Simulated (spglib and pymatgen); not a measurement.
This cell was written in a non-standard basis with a shifted origin.

```
Zr4C3N
1.0
   11.18186    18.29579    -3.37165
   13.46160    16.34328    -4.77708
    6.61906     7.79322    -3.99804
C N Zr
3 1 4
Cartesian
 11.28131  16.55927  -4.50470
  2.31285   3.41510  -0.79170
 15.69754  23.03169  -6.33305
  6.79708   9.98719  -2.64820
  4.56318   6.71320  -1.72334
 13.49023  19.79665  -5.41921
  9.03092  13.26110  -3.57303
  6.72293   7.97086  -3.87520
```

**Question.** Find the space group, the conventional cell and the occupied Wyckoff positions.

**Answer.** Trigonal, point group -3m, Pearson symbol hR8; the primitive cell holds 8 atoms. Sites, in one of the equivalent choices of origin:

Space group R-3m, hexagonal axes (No. 166); a = 3.314 Å, b = 3.314 Å, c = 32.432 Å, α = 90.00°, β = 90.00°, γ = 120.00°

```json
[
 {"atom": "Zr", "site": "6c", "symmetry": "3m", "x": "0.0000", "y": "0.0000", "z": "0.1255"},
 {"atom": "Zr", "site": "6c", "symmetry": "3m", "x": "0.0000", "y": "0.0000", "z": "0.3760"},
 {"atom": "C", "site": "6c", "symmetry": "3m", "x": "0.0000", "y": "0.0000", "z": "0.2519"},
 {"atom": "C", "site": "3b", "symmetry": "-3m", "x": "0.0000", "y": "0.0000", "z": "0.5000"},
 {"atom": "N", "site": "3a", "symmetry": "-3m", "x": "0.0000", "y": "0.0000", "z": "0.0000"}
]
```

Structure: Materials Project mp-1215389, relaxed with DFT. By spglib and pymatgen, symprec 0.01 Å.
